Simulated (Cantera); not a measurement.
Predominance diagram of Li at 1302 °C against the partial pressures of O₂ and F₂ (log10, bar). Source: NASA polynomial tables (part measured, part estimated), evaluated in Cantera. Candidates: Li(l), LiF(l), Li₂O(s). Only these pure phases compete in this equilibrium. Not in the tables: the peroxide.

Question: Which phase is stable at these pairs, and which metal-bearing vapour leads over it? (-3.4, -4.9); (-9.5, -4.9); (1, -2.4); (-1.6, -4.9); (-13, -12.2); (-3.4, -19.6); (-3.4, -12.2)

Answer: 
| log p(O₂) | log p(F₂) | phase | chief vapour | log p (bar) |
|---|---|---|---|---|
| -3.4 | -4.9 | LiF(l) | LiF | -1.7 |
| -9.5 | -4.9 | LiF(l) | LiF | -1.7 |
| 1 | -2.4 | LiF(l) | LiF | -1.7 |
| -1.6 | -4.9 | LiF(l) | LiF | -1.7 |
| -13 | -12.2 | LiF(l) | LiF | -1.7 |
| -3.4 | -19.6 | LiF(l) | LiF | -1.7 |
| -3.4 | -12.2 | LiF(l) | LiF | -1.7 |
